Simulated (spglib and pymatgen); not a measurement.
**TlAuO$_{2}$: a form to analyse**

```
CELL_PARAMETERS angstrom
      1.73708     1.00291     6.25854
     -1.73708     1.00291     6.25854
      0.00000    -2.00581     6.25854
ATOMIC_POSITIONS crystal
  Tl 0.50000 0.50000 0.50000
  Au 0.00000 0.00000 0.00000
  O  0.89211 0.89211 0.89211
  O  0.10789 0.10789 0.10789
```

**Question.** Give it as an XYZ file.

**Answer.** 
```xyz
4
Lattice="1.7371 1.0029 6.2585 -1.7371 1.0029 6.2585 0.0000 -2.0058 6.2585" Properties=species:S:1:pos:R:3 pbc="T T T"
Tl     0.0000     0.0000     9.3878
Au     1.7371     1.0029     6.2585
O      0.0000     0.0000    16.7499
O      0.0000     0.0000     2.0257
```

Structure: Materials Project mp-996981, relaxed with DFT. By spglib and pymatgen, symprec 0.01 Å.
